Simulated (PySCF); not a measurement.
Gas-phase reaction: SiHCl + SiCl₄ → SiHCl₂ + SiCl₃

Computed with PySCF and rigid-rotor harmonic-oscillator thermochemistry at 1 bar. † marks an energy on the PBE0/def2-TZVP geometry and frequencies; other levels use their own. CCSD(T) freezes the core. 6-31G* has spherical d functions here. Open shells (unrestricted): SiHCl₂ (multiplicity 2), SiCl₃ (multiplicity 2); the rest are closed-shell singlets. B3LYP is the form with VWN-RPA correlation. SiHCl, SiHCl₂: computed as isolated molecules; such fragments, hydroxides, amides, oligomers or adducts are transient or little studied in the gas. CCSD(T) isn't extrapolated to the basis-set limit; its ΔH°(298 K) is 136.2 kJ in def2-SVP and 132.0 kJ in def2-TZVPP. The harmonic model lacks anharmonicity and excited electronic states, which grow with temperature; levels with a mode under 35 cm⁻¹ are left out.

ΔH° and ΔS° at 298 K: B3LYP/6-31G* 107 kJ, 35 J/K; BLYP/def2-TZVP† 103 kJ, 33 J/K; CCSD(T)/def2-TZVPP† 132 kJ, 33 J/K.

**Question.** With the heat capacities included, give log10 K (1 bar) at 500, 600, 1000, 1600, 2500 K from B3LYP/6-31G*, BLYP/def2-TZVP†, CCSD(T)/def2-TZVPP†.

**Answer.** 
```json
[
 {"T (K)": "500", "B3LYP/6-31G*": "-9.3", "BLYP/def2-TZVP†": "-9.0", "CCSD(T)/def2-TZVPP†": "-12.1"},
 {"T (K)": "600", "B3LYP/6-31G*": "-7.5", "BLYP/def2-TZVP†": "-7.2", "CCSD(T)/def2-TZVPP†": "-9.8"},
 {"T (K)": "1000", "B3LYP/6-31G*": "-3.8", "BLYP/def2-TZVP†": "-3.7", "CCSD(T)/def2-TZVPP†": "-5.2"},
 {"T (K)": "1600", "B3LYP/6-31G*": "-1.7", "BLYP/def2-TZVP†": "-1.7", "CCSD(T)/def2-TZVPP†": "-2.6"},
 {"T (K)": "2500", "B3LYP/6-31G*": "-0.5", "BLYP/def2-TZVP†": "-0.5", "CCSD(T)/def2-TZVPP†": "-1.1"}
]
```
